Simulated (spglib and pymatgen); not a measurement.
Space group Pm-3m (No. 221); a = 2.9479 Å, b = 2.9479 Å, c = 2.9479 Å, α = 90.00°, β = 90.00°, γ = 90.00°

```
atom  site  symmetry       x       y       z
----  ----  --------  ------  ------  ------
Mn      1b      m-3m  0.5000  0.5000  0.5000
Al      1a      m-3m  0.0000  0.0000  0.0000
```

The cell is strained by +2 % along [111]; perpendicular directions and fractional coordinates are kept.

Problem. Which space group has the crystal after this change?

Solution. Trigonal, point group -3m (order 12, from 48), Pearson symbol hR2. Geometry alone; nothing is said of energy. Sites in one of the equivalent settings:

Space group R-3m, hexagonal axes (No. 166); a = b = 4.169 Å, c = 5.208 Å, α = β = 90.00°, γ = 120.00°

| atom | site | symmetry | x | y | z |
|---|---|---|---|---|---|
| Mn | 3b | -3m | 0.0000 | 0.0000 | 0.5000 |
| Al | 3a | -3m | 0.0000 | 0.0000 | 0.0000 |

The structure is the DFT-relaxed one (GGA, GGA+U or r2SCAN) of Materials Project entry mp-12067. By spglib and pymatgen, symprec 0.01 Å.
